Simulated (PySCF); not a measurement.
Gas-phase reaction: 5 CH2F + CF ⇌ 3 CHF2 + C3H7 (i-propyl)

Method: PySCF energies plus ideal-gas RRHO corrections (1 bar). † marks an energy on the PBE0/def2-TZVP geometry and frequencies; other levels use their own. MP2 and CCSD(T) freeze the core. 6-31G* has spherical d functions here. Open shells (unrestricted): CH2F (multiplicity 2), CF (multiplicity 2), CHF2 (multiplicity 2), C3H7 (i-propyl) (multiplicity 2). Spin-orbit splitting is ignored; it lowers the true energy and changes the entropy of CF. B3LYP is the form with VWN-RPA correlation. CH2F, CHF2: computed as isolated molecules; such fragments, hydroxides, amides, oligomers or adducts are transient or little studied in the gas. MP2 isn't extrapolated to the basis-set limit. CCSD(T) isn't extrapolated to the basis-set limit.

B3LYP/6-31G* gives ΔH°(298 K) = -746 kJ.

### Question
What do MP2/def2-SVP†, MP2/def2-TZVPP†, CCSD(T)/def2-SVP† give?

### Answer
MP2/def2-SVP†: -786 kJ; MP2/def2-TZVPP†: -767 kJ; CCSD(T)/def2-SVP†: -744 kJ. For scale, ΔH°(298 K) is -746 kJ at this level, -737 kJ at ωB97M-V/def2-TZVP†, and runs from -903 to -566 kJ over the 19 levels computed († marks an energy on the PBE0/def2-TZVP geometry).
